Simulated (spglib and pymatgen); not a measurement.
## CsOs2O9: one structure

```yaml
crystal:
  lattice:
    - [7.25590, -2.84879, 0.00000]
    - [7.25590, 2.84879, 0.00000]
    - [-3.66675, 0.00000, 9.91129]
  atoms:
    - { symbol: Cs, position: [0.33580, 0.36020, 0.22740] }
    - { symbol: Cs, position: [0.36020, 0.33580, 0.72740] }
    - { symbol: Os, position: [0.96540, 0.03040, 0.49760] }
    - { symbol: Os, position: [0.03040, 0.96540, 0.99760] }
    - { symbol: Os, position: [0.74580, 0.61820, 0.37570] }
    - { symbol: Os, position: [0.61820, 0.74580, 0.87570] }
    - { symbol: O, position: [0.09200, 0.13060, 0.62430] }
    - { symbol: O, position: [0.13060, 0.09200, 0.12430] }
    - { symbol: O, position: [0.00370, 0.98450, 0.33370] }
    - { symbol: O, position: [0.98450, 0.00370, 0.83370] }
    - { symbol: O, position: [0.67430, 0.16190, 0.51620] }
    - { symbol: O, position: [0.16190, 0.67430, 0.01620] }
    - { symbol: O, position: [0.16100, 0.72120, 0.52380] }
    - { symbol: O, position: [0.72120, 0.16100, 0.02380] }
    - { symbol: O, position: [0.70210, 0.43610, 0.46230] }
    - { symbol: O, position: [0.43610, 0.70210, 0.96230] }
    - { symbol: O, position: [0.75240, 0.77020, 0.29040] }
    - { symbol: O, position: [0.77020, 0.75240, 0.79040] }
    - { symbol: O, position: [0.06720, 0.37060, 0.42480] }
    - { symbol: O, position: [0.37060, 0.06720, 0.92480] }
    - { symbol: O, position: [0.59450, 0.54530, 0.24690] }
    - { symbol: O, position: [0.54530, 0.59450, 0.74690] }
    - { symbol: O, position: [0.57920, 0.85400, 0.50560] }
    - { symbol: O, position: [0.85400, 0.57920, 0.00560] }
```

### Question
Give the reciprocal lattice vectors (with 2π) and the volume of the Brillouin zone.

### Answer
rows in 1/Å:
```
 0.4330  -1.1028   0.1602
 0.4330   1.1028   0.1602
 0.0000   0.0000   0.6339
```

Zone volume 0.6054 Å⁻³.

### Question
Reduce the Γ-centred 6×6×4 Monkhorst–Pack mesh by symmetry and time reversal: how many points are left?

### Answer
47 of 144.

The structure is the DFT-relaxed one (GGA, GGA+U or r2SCAN) of Materials Project entry mp-734596. Analysis: spglib and pymatgen, 0.01 Å.
